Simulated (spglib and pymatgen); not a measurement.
An unreduced description of a crystal follows.

```
CELL_PARAMETERS angstrom
      2.46461     2.46461    -3.63910
     -2.46461     2.46461    -3.63910
     -4.92922     4.92922     0.00000
ATOMIC_POSITIONS crystal
  Cd 0.89894 0.52995 0.44867
  Cd 0.39894 0.52995 0.69867
  Cd 0.39894 0.52995 0.19867
  Na 0.89894 0.52995 0.94867
```

**Question.** What is the symmetry of this crystal? Give space group, standard cell and sites.

**Answer.** Tetragonal, point group 4/mmm, Pearson symbol tI8; the primitive cell holds 4 atoms. Sites, in one of the equivalent choices of origin:

Space group I4/mmm (No. 139); a = 4.929 Å, b = 4.929 Å, c = 7.278 Å, α = 90.00°, β = 90.00°, γ = 90.00°

```
atom  site  symmetry       x       y       z
----  ----  --------  ------  ------  ------
Na      2a     4/mmm  0.0000  0.0000  0.0000
Cd      4d      -4m2  0.0000  0.5000  0.2500
Cd      2b     4/mmm  0.0000  0.0000  0.5000
```

The structure is the DFT-relaxed one (GGA, GGA+U or r2SCAN) of Materials Project entry mp-1186127. Analysis: spglib and pymatgen, 0.01 Å.
